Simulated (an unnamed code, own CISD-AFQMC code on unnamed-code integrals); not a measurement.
H3AlB, SMILES `[BH-][AlH2]` (triplet; the order of the spin states depends on the level) (charge -1, multiplicity 3). This triplet lies 0.08 eV above the relaxed singlet at the level composite: frozen-core CCSD(T) with HF/aug-cc-pVQZ and the correlation energy extrapolated as X^-3 from aug-cc-pVTZ and aug-cc-pVQZ, plus CCSDT(Q) minus CCSD(T) in aug-cc-pVDZ // PBE0-D3(BJ)/def2-TZVPD (unnamed code); other levels give the other order.

Cartesian coordinates (Å):
SMILES: [BH-][AlH2]
```xyz
5

B      1.3447    -0.2743     0.0544
Al    -0.6339     0.0288     0.0162
H      2.5095     0.0263     0.0722
H     -1.4436     1.4543    -0.0092
H     -1.7445    -1.1655     0.0061
```
Charge -1, spin multiplicity 3.

Frozen-core energies in aug-cc-pVDZ from the unnamed code at a geometry from PBE0-D3(BJ)/def2-TZVPD; the HF reference has <S^2> = 2.02 and the T1 diagnostic is 0.017.

```tsv
level	energy (Ha)	difference from CCSDT(Q) (mHa)
HF	-268.26522	197.34
MP2	-268.41721	45.35
CCSD	-268.45501	7.56
CCSD(T)	-268.46086	1.70
CCSDT	-268.46226	0.30
phaseless AFQMC, CISD trial (own CISD-AFQMC code on the unnamed code integrals; ±0.17 mHa)	-268.46201	0.55
CCSDT(Q)	-268.46256	0.00
```
